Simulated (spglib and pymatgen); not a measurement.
This cell was written in a non-standard basis with a shifted origin.

```
CELL_PARAMETERS angstrom
      0.00000     5.68714     5.68714
      5.68714     0.00000     5.68714
     11.37429     5.68714     5.68714
ATOMIC_POSITIONS crystal
  Al 0.99405 0.86698 0.49350
  Al 0.99405 0.53566 0.82482
  Al 0.99405 0.19830 0.49350
  Al 0.32537 0.86698 0.49350
  Al 0.40971 0.86698 0.90916
  Al 0.07839 0.86698 0.90916
  Al 0.40971 0.19830 0.57784
  Al 0.40971 0.53566 0.90916
  N  0.70188 0.36698 0.70133
  N  0.70188 0.36698 0.20133
  N  0.20188 0.86698 0.20133
  N  0.70188 0.86698 0.20133
  Ni 0.70188 0.86698 0.70133
  Ni 0.20188 0.36698 0.20133
  Ni 0.20188 0.36698 0.70133
  Ni 0.20188 0.86698 0.70133
  Ti 0.01227 0.23776 0.14094
  Ti 0.39149 0.49620 0.26172
  Ti 0.64149 0.23776 0.14094
  Ti 0.76227 0.86698 0.89094
  Ti 0.76227 0.49620 0.26172
  Ti 0.39149 0.86698 0.26172
  Ti 0.39149 0.23776 0.89094
  Ti 0.64149 0.49620 0.51172
  Ti 0.01227 0.49620 0.51172
  Ti 0.76227 0.23776 0.89094
  Ti 0.01227 0.86698 0.14094
  Ti 0.64149 0.86698 0.51172
```

Problem. Reduce this cell to its standard setting and name the space group.

Solution. Cubic, point group m-3m, Pearson symbol cF112; the primitive cell holds 28 atoms. Sites, in one of the equivalent choices of origin:

Space group Fd-3m, origin choice 1 (No. 227); a = b = c = 11.3743 Å, α = β = γ = 90.00°

```csv
atom,site,symmetry,x,y,z
Ti,48f,2.mm,0.0000,0.0000,0.3146
Al,32e,.3m,0.3328,0.3328,0.3328
Ni,16c,.-3m,0.1250,0.1250,0.1250
N,16d,.-3m,0.6250,0.6250,0.6250
```

The structure is the DFT-relaxed one (GGA, GGA+U or r2SCAN) of Materials Project entry mp-542028. (spglib and pymatgen; tolerance 0.01 Å.)
